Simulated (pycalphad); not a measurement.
# Effect of Sn content in Al-Sn

All values are pycalphad results on the COST 507 light-alloy database (1999) (1 atm), not direct measurements. These are 1990s assessments: newer ones move some temperatures and phases. Phase fractions are per mole of atoms.

One of these alloys has its liquidus at 576 °C, its solidus at 229 °C, and holds fcc 0.52, liquid 0.48 at 267 °C. Which?
A) Al-36.6Sn (wt.%)
B) Al-57.06Sn (wt.%)
C) Al-79.2Sn (wt.%)
D) Al-11.61Sn (wt.%)
E) Al-29.54Sn (wt.%)

C, Al-79.2Sn (wt.%). The others: Al-11.61Sn (wt.%), liquidus 643, solidus 229; Al-29.54Sn (wt.%), liquidus 619, solidus 229; Al-36.6Sn (wt.%), liquidus 611, solidus 229; Al-57.06Sn (wt.%), liquidus 594, solidus 229
